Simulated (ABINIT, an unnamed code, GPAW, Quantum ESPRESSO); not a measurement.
## One structure in several programs: NaPt (P1, 2 atoms in the cell)

Self-consistent single point, at a second geometry (lattice scaled by 0.98). First geometry:

```
CELL_PARAMETERS angstrom
      2.85097     0.00000     0.00000
     -1.42548     2.46901     0.00000
      0.00000     0.00000     4.88983
ATOMIC_POSITIONS crystal
  Na 0.66306 0.36639 0.49971
  Pt 0.33694 0.63361 0.00029
```

Shared settings, as the unnamed code writes them: kpoints.mp_grid.grid = 11 11 6; scf.occupations.method = gaussian; scf.occupations.width = 0.05 eV. Potentials and cutoffs stand in the table.

```csv
code,model,ΔF from the first geometry (meV/atom),pressure (GPa),largest force (eV/Å),cutoff
GPAW,"PBEsol, GPAW PAW datasets PBEsol (made by gpaw-setup)",-9.1,1.66,0.169,850 eV
unnamed code,"PBEsol, PAW files made with PBE",-11.1,1.31,0.168,default
ABINIT,"PBEsol, PAW (JTH v2.0 PBE PAW, files made for PBE)",-7.5,1.59,0.171,30 Ha
Quantum ESPRESSO,"PBEsol, GBRV 1.5 ultrasoft (PBESOL) pseudopotentials",-10.3,0.98,0.171,40 Ry
```

For Quantum ESPRESSO (by 0.5 GPa) the energy change implies a higher mean pressure, against the two pressures, than for the other programs: a sign of finite-basis (Pulay) stress.

On the unnamed code's run: spin-orbit coupling is off. Spin polarisation is off.

The spread over the programs that give each value: ΔF from the first geometry within 3.6 meV/atom; pressure within 0.68 GPa; largest force within 0.003 eV/Å.

The unnamed code's pressure is given at a fixed set of plane waves, as the other plane-wave codes print theirs; with its correction for the finite basis it is 1.34 GPa.

The starting cell comes from a database of computed structures (which also holds hypothetical and non-ambient phases and stackings), without a prior relaxation at this level. Its atoms were displaced at random from the sites of space group no. 187. For this run, on top of that: lattice scaled by 0.98.

Left out of this page: CP2K (unsound by tests on forces, stress, charge or solver warnings); Elk (not drawn, or without a comparable value).

Keys are those of the unnamed code.
